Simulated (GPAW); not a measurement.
# Work function of 2H-VOSe monolayer at several levels

How far do functional and basis move the work function of 2H-VOSe monolayer?

Program: GPAW 26.7.0. Level of theory: GPAW, PAW setups; layer in a repeated cell with vacuum, relaxation of atoms and in-plane cell, in the first sound run; inputs show where later runs differ. Results are calculated unless marked as measured.

### Step 1. Starting point

The cell holds 3 atoms: 1 Se, 1 V and 1 O. Its edges and angles: a = 3.073 Å, b = 3.073 Å, c = 20.938 Å, α = 90.0°, β = 90.0°, γ = 120.0°. Vacuum lies along c.

Structure file:

```cif
data_structure
_symmetry_space_group_name_H-M 'P 1'
_symmetry_Int_Tables_number 1
_cell_length_a 3.0727
_cell_length_b 3.0727
_cell_length_c 20.9378
_cell_angle_alpha 90.000
_cell_angle_beta 90.000
_cell_angle_gamma 120.000
_cell_volume 171.20
loop_
_atom_site_label
_atom_site_type_symbol
_atom_site_fract_x
_atom_site_fract_y
_atom_site_fract_z
_atom_site_occupancy
Se1 Se 0.33333 0.66667 0.42984 1
V2 V 0.00000 0.00000 0.52043 1
O3 O 0.33333 0.66667 0.57016 1
```

### Step 2. Relaxing the atoms

The atoms are relaxed first, since the surface dipole, and with it the work function, follows the positions of the outer layers.

run.py reads:

```python
import json
import numpy as np
from ase import Atoms
from ase.filters import FrechetCellFilter
from ase.optimize import BFGS
from gpaw import GPAW, PW

slab = Atoms(
    ['Se', 'V', 'O'],
    positions=[
        [-0.00000, 1.77403, 9.00000],
        [0.00000, 0.00000, 10.89663],
        [-0.00000, 1.77403, 11.93781]],
    cell=[[3.07271, 0.0, 0.0], [-1.53636, 2.66105, 0.0], [0.0, 0.0, 20.9378]],
    pbc=[True, True, True],
    magmoms=[0.0, 1.0, 0.0])

slab.calc = GPAW(mode=PW(600), xc='PBE', kpts={'size': (12, 12, 1), 'gamma': True},
                 occupations={'name': 'fermi-dirac', 'width': 0.05}, nbands='160%',
                 convergence={'density': 1e-05}, maxiter=200,
                 symmetry={'tolerance': 1e-3}, txt='slab.txt')
result = {}
# The in-plane cell is free; stress needs a cell that repeats along all three vectors
path = []
opt = BFGS(FrechetCellFilter(slab, mask=[1, 1, 0, 0, 0, 1]), maxstep=0.2)
opt.attach(lambda: path.append((slab.get_potential_energy(), slab.positions.tolist(), slab.get_forces().tolist())))
result['relaxed'] = bool(opt.run(fmax=0.02, steps=45))
result['path'] = path
result['cell'] = slab.cell.tolist()
print('in-plane lattice', slab.cell.cellpar().round(4)[[0, 1, 5]])
energy = slab.get_potential_energy()
fermi = slab.calc.get_fermi_level()
v = slab.calc.get_electrostatic_potential().mean((0, 1)) - fermi
n = slab.calc.get_pseudo_density().mean((0, 1))
L = slab.cell[2, 2]
z = np.arange(len(v)) * L / len(v)
low, high = slab.positions[:, 2].min(), slab.positions[:, 2].max()
below, above = np.interp([low - 6.8, high + 6.8], z, v)
slopes = [np.interp(x, z, np.gradient(v, z)) for x in (low - 6.8, high + 6.8)]
eps = np.array([[slab.calc.get_eigenvalues(k, s) for k in range(len(slab.calc.get_ibz_k_points()))]
                for s in range(slab.calc.get_number_of_spins())]) - fermi
top, bottom = eps[eps < 0].max(), eps[eps > 0].min()
dipole = slab.get_dipole_moment()[2]
print(f'energy {energy:.4f} eV, Fermi level {fermi:.4f} eV, dipole {dipole:.5f} e A')
print(f'potential 6.8 A off the faces, from the Fermi level: lower {below:.4f} eV, upper {above:.4f} eV')
print(f'slope of the potential there: lower {slopes[0]:.5f}, upper {slopes[1]:.5f} eV/A')
print(f'nearest levels on the mesh: {top:.4f} and {bottom:.4f} eV')
print('magnetic moment', round(slab.get_magnetic_moment(), 3))
result.update(energy=energy, fermi=fermi, dipole=dipole, below=below, above=above, slopes=slopes, edges=[top, bottom],
              z=z.tolist(), v=v.tolist(), n=n.tolist(), positions=slab.positions.tolist(),
              forces=slab.get_forces(apply_constraint=False).tolist(), moments=slab.get_magnetic_moments().tolist())
json.dump(result, open('result.json', 'w'))
```

Command:

```
> OMP_NUM_THREADS=1 OPENBLAS_NUM_THREADS=1 python run.py
```

Log:

```text
Step          Energy          fmax
BFGS:    0      -20.806303        2.094717
BFGS:    1      -20.913804        1.607636
BFGS:    2      -21.037714        0.649396
BFGS:    3      -21.055126        0.280857
BFGS:    4      -21.057042        0.155105
BFGS:    5      -21.057945        0.024185
BFGS:    6      -21.058067        0.020879
BFGS:    7      -21.058904        0.008809
in-plane lattice [  3.0211   3.0211 120.    ]
energy -21.0510 eV, Fermi level -1.9147 eV, dipole -0.06832 e A
potential 6.8 A off the faces, from the Fermi level: lower 5.1143 eV, upper 5.4596 eV
slope of the potential there: lower -0.07473, upper -0.07458 eV/A
nearest levels on the mesh: -0.0088 and 0.0593 eV
magnetic moment 0.687
```

Elapsed: 13 min, on 1 thread of Arm Neoverse V1, shared host; peak memory 0.61 GiB.

This step gave:

- dipole along the normal: -0.06832 e·Å
- levels nearest the Fermi level on the mesh: -0.008796, 0.05928 eV from the Fermi level
- site moments: -0.03368, 0.5750, 0.03622 μB
- sum of the site moments: 0.5776 μB

Electrostatic potential energy of an electron (without an applied field's), less the Fermi level, planar mean against z:

```csv
z (Å),"electrostatic potential energy of an electron (without an applied field's), less the Fermi level, planar mean (eV)"
0.0,5.29
0.5,5.25
1.0,5.21
1.5,5.17
2.0,5.14
2.5,5.10
3.0,5.06
3.5,5.03
4.0,4.99
4.5,4.95
5.0,4.91
5.5,4.87
6.0,4.83
6.5,4.78
7.0,4.65
7.5,4.22
8.0,2.35
8.5,-5.46
9.0,-24.2
9.5,-13.7
10.0,-3.98
10.5,-10.7
11.0,-16.7
11.5,-11.0
12.0,-7.70
12.5,3.57
13.0,5.51
13.5,5.78
14.0,5.79
14.5,5.76
15.0,5.73
15.5,5.69
16.0,5.65
16.5,5.62
17.0,5.58
17.5,5.54
18.0,5.51
18.5,5.47
19.0,5.43
19.5,5.39
20.0,5.36
20.5,5.32
```

The pseudo valence density, planar mean oscillates, so the rows of the table below give means over windows of 0.5 Å about each position, cut where the curve ends. Its maxima inside the range that stand out by 2 % of the span (Å: e/Å³): 8.72: 0.452, 9.60: 0.508, 10.99: 1.88, 11.69: 0.970. Its minima: 9.07: 0.237, 10.12: 0.368, 11.52: 0.917.

Pseudo valence density, planar mean against z; means over each step:

z (Å), pseudo valence density, planar mean (e/Å³) and a bar:
```
      5.5       0.00 
      6.0       0.00 
      6.5       0.00 
      7.0       0.01 
      7.5       0.03 #
      8.0       0.13 ##
      8.5       0.35 ######
      9.0       0.33 ######
      9.5       0.46 ########
     10.0       0.40 #######
     10.5       0.93 #################
     11.0       1.64 ##############################
     11.5       1.01 ##################
     12.0       0.77 ##############
     12.5       0.22 ####
     13.0       0.03 #
     13.5       0.01 
     14.0       0.00 
     14.5       0.00
```

Site moment by atom:

```csv
atom,site moment (μB)
Se1,-0.034
V2,0.575
O3,0.036
```

The relaxation lowered the energy of the cell by 0.252 eV (energies extrapolated to zero smearing; the optimiser's log prints free energies). The largest force left on a free atom is 0.0088 eV/Å.

### Step 3. The slab's potential

The work function is the vacuum plateau of the electrostatic potential less the Fermi level; a dipole layer lets the two faces have plateaus of their own.

This step: GPAW, PAW setups; slab in vacuum (GPAW 26.7.0).

The cell differs from the one that the last finished run ended in (c 20.938 → 20.714 Å).

run.py: that of step 2 with these lines changed.

```diff
@@ -3,4 +3,2 @@
 from ase import Atoms
-from ase.filters import FrechetCellFilter
-from ase.optimize import BFGS
 from gpaw import GPAW, PW
@@ -10,22 +8,15 @@
     positions=[
-        [-0.00000, 1.77403, 9.00000],
-        [0.00000, 0.00000, 10.89663],
-        [-0.00000, 1.77403, 11.93781]],
-    cell=[[3.07271, 0.0, 0.0], [-1.53636, 2.66105, 0.0], [0.0, 0.0, 20.9378]],
-    pbc=[True, True, True],
+        [-0.00000, 1.74423, 9.00000],
+        [0.00000, -0.00000, 10.79602],
+        [-0.00000, 1.74423, 11.71378]],
+    cell=[[3.0211, -0.0, 0.0], [-1.51056, 2.61636, 0.0], [0.0, 0.0, 20.7138]],
+    pbc=[True, True, False],
     magmoms=[0.0, 1.0, 0.0])
 
-slab.calc = GPAW(mode=PW(600), xc='PBE', kpts={'size': (12, 12, 1), 'gamma': True},
+slab.calc = GPAW(mode=PW(500), xc='PBE', kpts={'size': (12, 12, 1), 'gamma': True},
                  occupations={'name': 'fermi-dirac', 'width': 0.05}, nbands='160%',
                  convergence={'density': 1e-05}, maxiter=200,
+                 poissonsolver={'dipolelayer': 'xy'},
                  symmetry={'tolerance': 1e-3}, txt='slab.txt')
 result = {}
-# The in-plane cell is free; stress needs a cell that repeats along all three vectors
-path = []
-opt = BFGS(FrechetCellFilter(slab, mask=[1, 1, 0, 0, 0, 1]), maxstep=0.2)
-opt.attach(lambda: path.append((slab.get_potential_energy(), slab.positions.tolist(), slab.get_forces().tolist())))
-result['relaxed'] = bool(opt.run(fmax=0.02, steps=45))
-result['path'] = path
-result['cell'] = slab.cell.tolist()
-print('in-plane lattice', slab.cell.cellpar().round(4)[[0, 1, 5]])
 energy = slab.get_potential_energy()
```

Log:

```text
energy -20.7062 eV, Fermi level -1.8935 eV, dipole -0.05358 e A
potential 6.8 A off the faces, from the Fermi level: lower 4.6974 eV, upper 5.9199 eV
slope of the potential there: lower -0.00093, upper 0.00058 eV/A
nearest levels on the mesh: -0.0106 and 0.0588 eV
magnetic moment 0.683
```

Run time: 67 s. Hardware: 1 thread; peak memory 0.27 GiB.

This step gave:

| Item | Value |
| --- | --- |
| dipole along the normal | -0.05358 e·Å |
| levels nearest the Fermi level on the mesh | -0.01056, 0.05884 eV from the Fermi level |
| upper work function | 5.920 eV |
| lower work function | 4.697 eV |
| site moments | -0.03329, 0.5716, 0.03617 μB |
| sum of the site moments | 0.5745 μB |

Table of electrostatic potential energy of an electron (without an applied field's), less the Fermi level, planar mean by z:

```csv
z (Å),"electrostatic potential energy of an electron (without an applied field's), less the Fermi level, planar mean (eV)"
0.0,5.31
0.5,4.70
1.0,4.70
1.5,4.70
2.0,4.70
2.5,4.70
3.0,4.70
3.5,4.70
4.0,4.70
4.5,4.70
5.0,4.70
5.5,4.69
6.0,4.69
6.5,4.66
7.0,4.54
7.5,3.98
8.0,1.41
8.5,-8.91
9.0,-25.6
9.5,-9.87
10.0,-4.30
10.5,-13.2
11.0,-15.4
11.5,-11.7
12.0,-3.97
12.5,4.36
13.0,5.67
13.5,5.88
14.0,5.91
14.5,5.92
15.0,5.92
15.5,5.92
16.0,5.92
16.5,5.92
17.0,5.92
17.5,5.92
18.0,5.92
18.5,5.92
19.0,5.92
19.5,5.92
20.0,5.92
20.5,5.67
```

Pseudo valence density, planar mean against z:

```csv
z (Å),"pseudo valence density, planar mean (e/Å³)"
0.00,0
0.58,0
1.15,0
1.73,0
2.30,0
2.69,0
3.26,2.0e-6
3.84,0
4.41,5.2e-6
4.99,1.6e-5
5.56,1.0e-4
6.14,5.7e-4
6.71,0.00331
7.29,0.0192
7.67,0.0614
8.25,0.284
8.82,0.333
9.40,0.511
9.97,0.366
10.55,1.34
11.12,1.26
11.70,0.979
12.27,0.285
12.85,0.0314
13.23,0.00755
13.81,9.4e-4
14.38,1.2e-4
14.96,1.5e-5
15.54,4.0e-6
16.11,0
16.69,0
17.26,0
17.84,0
18.22,0
18.80,0
19.37,0
19.95,0
20.52,0
```

The potential is flat to 9.3e-4 eV/Å where it is read, so the vacuum is wide enough.

### Step 4. OptPBE vdW: xc = "optPBE-vdW"

The same geometry under optPBE-vdW, to see how far the functional moves the levels against the vacuum (the van der Waals functionals take revPBE setups).

run.py: that of step 3 with these lines changed.

```diff
@@ -15,3 +15,3 @@
 
-slab.calc = GPAW(mode=PW(500), xc='PBE', kpts={'size': (12, 12, 1), 'gamma': True},
+slab.calc = GPAW(mode=PW(500), xc='optPBE-vdW', kpts={'size': (12, 12, 1), 'gamma': True},
                  occupations={'name': 'fermi-dirac', 'width': 0.05}, nbands='160%',
```

Log:

```text
energy -42.7889 eV, Fermi level -2.0863 eV, dipole -0.05646 e A
potential 6.8 A off the faces, from the Fermi level: lower 4.8990 eV, upper 6.1874 eV
slope of the potential there: lower -0.00095, upper 0.00060 eV/A
nearest levels on the mesh: -0.0166 and 0.0636 eV
magnetic moment 0.669
```

Run time: 79 s. Hardware: 1 thread; peak memory 0.42 GiB.

Numbers from this step:

* dipole along the normal: -0.05646 e·Å
* levels nearest the Fermi level on the mesh: -0.01662, 0.06362 eV from the Fermi level
* upper work function: 6.187 eV
* lower work function: 4.899 eV
* site moments: -0.03369, 0.5659, 0.03475 μB
* sum of the site moments: 0.5669 μB

Electrostatic potential energy of an electron (without an applied field's), less the Fermi level, planar mean against z:

z (Å), electrostatic potential energy of an electron (without an applied field's), less the Fermi level, planar mean (eV) and a bar from the least value:
```
        0        5.5 #############################
        1        4.9 #############################
        2        4.9 #############################
        3        4.9 #############################
        4        4.9 #############################
        5        4.9 #############################
        6        4.9 #############################
        7        4.7 #############################
        8        1.5 ##########################
        9      -25.6 
       10       -4.3 ####################
       11      -15.3 ##########
       12       -3.8 #####################
       13        5.9 ##############################
       14        6.2 ##############################
       15        6.2 ##############################
       16        6.2 ##############################
       17        6.2 ##############################
       18        6.2 ##############################
       19        6.2 ##############################
       20        6.2 ##############################
```

Pseudo valence density, planar mean against z:

z (Å), pseudo valence density, planar mean (e/Å³) and a bar from the least value:
```
     0.00       0.00 
     0.58       0.00 
     1.15       0.00 
     1.73       0.00 
     2.30       0.00 
     2.69       0.00 
     3.26       0.00 
     3.84       0.00 
     4.41       0.00 
     4.99       0.00 
     5.56       0.00 
     6.14       0.00 
     6.71       0.00 
     7.29       0.02 
     7.67       0.06 #
     8.25       0.28 ######
     8.82       0.33 #######
     9.40       0.51 ###########
     9.97       0.36 ########
    10.55       1.34 ##############################
    11.12       1.26 ############################
    11.70       0.98 ######################
    12.27       0.28 ######
    12.85       0.03 #
    13.23       0.01 
    13.81       0.00 
    14.38       0.00 
    14.96       0.00 
    15.54       0.00 
    16.11       0.00 
    16.69       0.00 
    17.26       0.00 
    17.84       0.00 
    18.22       0.00 
    18.80       0.00 
    19.37       0.00 
    19.95       0.00 
    20.52       0.00
```

Force by atom:

```csv
atom,x (eV/Å),y (eV/Å),z (eV/Å),size
Se1,0.000,0.000,-0.284,0.284
V2,0.000,0.000,0.136,0.136
O3,0.000,0.000,0.113,0.113
```

The upper face's work function is 6.187 eV, against 5.920 eV in the first plane-wave PBE run at this geometry.

### Step 5. Self-consistent run: xc = "RPBE"

The same geometry under RPBE, to see how far the functional moves the levels against the vacuum.

run.py: that of step 4 with these lines changed.

```diff
@@ -15,3 +15,3 @@
 
-slab.calc = GPAW(mode=PW(500), xc='optPBE-vdW', kpts={'size': (12, 12, 1), 'gamma': True},
+slab.calc = GPAW(mode=PW(500), xc='RPBE', kpts={'size': (12, 12, 1), 'gamma': True},
                  occupations={'name': 'fermi-dirac', 'width': 0.05}, nbands='160%',
```

Log:

```text
energy -19.5075 eV, Fermi level -1.7294 eV, dipole -0.05241 e A
potential 6.8 A off the faces, from the Fermi level: lower 4.5450 eV, upper 5.7407 eV
slope of the potential there: lower -0.00093, upper 0.00058 eV/A
nearest levels on the mesh: -0.0409 and 0.0012 eV
magnetic moment 0.716
```

It took 66 s on 1 thread; peak memory 0.27 GiB.

Numbers from this step:

```yaml
dipole_along_the_normal: -0.05241 e·Å
levels_nearest_the_fermi_level_on_the_mesh: -0.04088, 0.001166 eV from the Fermi level
upper_work_function: 5.741 eV
lower_work_function: 4.545 eV
site_moments: -0.04013, 0.6122, 0.03448 μB
sum_of_the_site_moments: 0.6065 μB
```

The upper face's work function is 5.741 eV, against 5.920 eV in the first plane-wave PBE run at this geometry.

### Step 6. Self-consistent run: xc = "vdW-DF2"

The same geometry under vdW-DF2, to see how far the functional moves the levels against the vacuum (the van der Waals functionals take revPBE setups).

run.py: that of step 5 with these lines changed.

```diff
@@ -15,3 +15,3 @@
 
-slab.calc = GPAW(mode=PW(500), xc='RPBE', kpts={'size': (12, 12, 1), 'gamma': True},
+slab.calc = GPAW(mode=PW(500), xc='vdW-DF2', kpts={'size': (12, 12, 1), 'gamma': True},
                  occupations={'name': 'fermi-dirac', 'width': 0.05}, nbands='160%',
```

Log:

```text
energy -140.2229 eV, Fermi level -2.2049 eV, dipole -0.06314 e A
potential 6.8 A off the faces, from the Fermi level: lower 4.9984 eV, upper 6.4397 eV
slope of the potential there: lower -0.00094, upper 0.00059 eV/A
nearest levels on the mesh: -0.0151 and 0.0748 eV
magnetic moment 0.683
```

Elapsed: 79 s, on 1 thread; peak memory 0.42 GiB.

This step gave:

| Item | Value |
| --- | --- |
| dipole along the normal | -0.06314 e·Å |
| levels nearest the Fermi level on the mesh | -0.01511, 0.07484 eV from the Fermi level |
| upper work function | 6.440 eV |
| lower work function | 4.998 eV |
| site moments | -0.03187, 0.5728, 0.03898 μB |
| sum of the site moments | 0.5799 μB |

Electrostatic potential energy of an electron (without an applied field's), less the Fermi level, planar mean against z:

```csv
z (Å),"electrostatic potential energy of an electron (without an applied field's), less the Fermi level, planar mean (eV)"
0,5.72
1,5.00
2,5.00
3,5.00
4,5.00
5,5.00
6,4.98
7,4.79
8,1.45
9,-25.7
10,-4.56
11,-15.4
12,-3.68
13,6.14
14,6.43
15,6.44
16,6.44
17,6.44
18,6.44
19,6.44
20,6.44
```

The upper face's work function is 6.440 eV, against 5.920 eV in the first plane-wave PBE run at this geometry.

### Step 7. Self-consistent run: xc = "LDA"

The same geometry under LDA, to see how far the functional moves the levels against the vacuum.

run.py: that of step 6 with these lines changed.

```diff
@@ -15,3 +15,3 @@
 
-slab.calc = GPAW(mode=PW(500), xc='vdW-DF2', kpts={'size': (12, 12, 1), 'gamma': True},
+slab.calc = GPAW(mode=PW(500), xc='LDA', kpts={'size': (12, 12, 1), 'gamma': True},
                  occupations={'name': 'fermi-dirac', 'width': 0.05}, nbands='160%',
```

Log:

```text
energy -23.2219 eV, Fermi level -2.3263 eV, dipole -0.05579 e A
potential 6.8 A off the faces, from the Fermi level: lower 5.0986 eV, upper 6.3718 eV
slope of the potential there: lower -0.00094, upper 0.00059 eV/A
nearest levels on the mesh: -0.0402 and 0.0127 eV
magnetic moment 0.535
```

The job ended after 58 s (1 thread; peak memory 0.26 GiB).

Numbers from this step:

| Property | Result |
| --- | --- |
| dipole along the normal | -0.05579 e·Å |
| levels nearest the Fermi level on the mesh | -0.04023, 0.01267 eV from the Fermi level |
| upper work function | 6.372 eV |
| lower work function | 5.099 eV |
| site moments | -0.01682, 0.4266, 0.03238 μB |
| sum of the site moments | 0.4422 μB |

The upper face's work function is 6.372 eV, against 5.920 eV in the first plane-wave PBE run at this geometry.

### Step 8. Self-consistent run: xc = "revPBE"

The same geometry under revPBE, to see how far the functional moves the levels against the vacuum.

run.py: that of step 7 with these lines changed.

```diff
@@ -15,3 +15,3 @@
 
-slab.calc = GPAW(mode=PW(500), xc='LDA', kpts={'size': (12, 12, 1), 'gamma': True},
+slab.calc = GPAW(mode=PW(500), xc='revPBE', kpts={'size': (12, 12, 1), 'gamma': True},
                  occupations={'name': 'fermi-dirac', 'width': 0.05}, nbands='160%',
```

Log:

```text
energy -19.6876 eV, Fermi level -1.7529 eV, dipole -0.05244 e A
potential 6.8 A off the faces, from the Fermi level: lower 4.5620 eV, upper 5.7584 eV
slope of the potential there: lower -0.00093, upper 0.00058 eV/A
nearest levels on the mesh: -0.0012 and 0.0700 eV
magnetic moment 0.71
```

Wall time 66 s (1 thread); peak memory 0.27 GiB.

Numbers from this step:

```
dipole along the normal                    : -0.05244 e·Å
levels nearest the Fermi level on the mesh : -0.001201, 0.06999 eV from the Fermi level
upper work function                        : 5.758 eV
lower work function                        : 4.562 eV
site moments                               : -0.03845, 0.6038, 0.03508 μB
sum of the site moments                    : 0.6004 μB
```

The upper face's work function is 5.758 eV, against 5.920 eV in the first plane-wave PBE run at this geometry.

(Continued in part 2 of 2.)

[Logs are printed without paths, hosts, clocks, repeated set-up lines and the standing remarks that a program may print on its own settings, such as how far it seeks lower states.]

[Hosts, paths, dates, database ids (printed as entryN), source tags and the programs' standing remarks are cut or masked in the printed files.]
